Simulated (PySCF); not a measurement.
Gas-phase reaction: 2 Zn + 2 CCl4 → 2 ZnCl2 + C2Cl4

Method: PySCF energies plus ideal-gas RRHO corrections (1 bar). † marks an energy on the PBE0/def2-TZVP geometry and frequencies; other levels use their own. CCSD(T) freezes the core. All species are closed-shell singlets. B3LYP is the form with VWN-RPA correlation. Zn: all electrons, no relativistic terms. CCSD(T) isn't extrapolated to the basis-set limit.

```tsv
level	ΔH°(298 K), kJ
B3LYP/def2-TZVP†	?
BLYP/def2-TZVP†	?
CCSD(T)/def2-TZVPP†	?
HF/def2-TZVP†	-713
PBE/def2-SVP	-608
PBE/def2-TZVP†	-581
PBE0/def2-TZVP	?
LDA/def2-TZVP†	-597
ωB97M-V/def2-TZVP†	-622
```

Some entries are withheld; supply them.


- B3LYP/def2-TZVP†, ΔH°(298 K), kJ: -602
- BLYP/def2-TZVP†, ΔH°(298 K), kJ: -561
- CCSD(T)/def2-TZVPP†, ΔH°(298 K), kJ: -622
- PBE0/def2-TZVP, ΔH°(298 K), kJ: -630
